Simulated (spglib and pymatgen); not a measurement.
An unreduced description of a crystal follows.

```yaml
crystal:
  lattice:
    - [1.71158, -0.21780, 3.55033]
    - [3.58768, 5.72201, -5.76739]
    - [1.19205, 8.56383, -4.43815]
  atoms:
    - { symbol: O, position: [0.93107, 0.32039, 0.20384] }
    - { symbol: O, position: [0.18517, 0.07449, 0.70384] }
    - { symbol: O, position: [0.68517, 0.57449, 0.70384] }
    - { symbol: O, position: [0.43927, 0.82859, 0.20384] }
    - { symbol: O, position: [0.68517, 0.57449, 0.20384] }
    - { symbol: O, position: [0.18517, 0.07449, 0.20384] }
    - { symbol: Ru, position: [0.18517, 0.57449, 0.20384] }
    - { symbol: Sr, position: [0.93817, 0.32749, 0.70384] }
    - { symbol: Sr, position: [0.43217, 0.82149, 0.70384] }
    - { symbol: Ti, position: [0.68517, 0.07449, 0.20384] }
```

Question: What is the symmetry of this crystal? Give space group, standard cell and sites.

Answer: Tetragonal, point group 4/mmm, Pearson symbol tP10; the primitive cell holds 10 atoms. Sites, in one of the equivalent choices of origin:

Space group P4/mmm (No. 123); a = 3.9474 Å, b = 3.9474 Å, c = 7.9557 Å, α = 90.00°, β = 90.00°, γ = 90.00°

| atom | site | symmetry | x | y | z |
|---|---|---|---|---|---|
| Sr | 2h | 4mm | 0.5000 | 0.5000 | 0.2530 |
| Ti | 1b | 4/mmm | 0.0000 | 0.0000 | 0.5000 |
| Ru | 1a | 4/mmm | 0.0000 | 0.0000 | 0.0000 |
| O | 2g | 4mm | 0.0000 | 0.0000 | 0.2541 |
| O | 2e | mmm. | 0.0000 | 0.5000 | 0.5000 |
| O | 2f | mmm. | 0.0000 | 0.5000 | 0.0000 |

Structure: Materials Project mp-1218387, relaxed with DFT. Analysis: spglib and pymatgen, 0.01 Å.
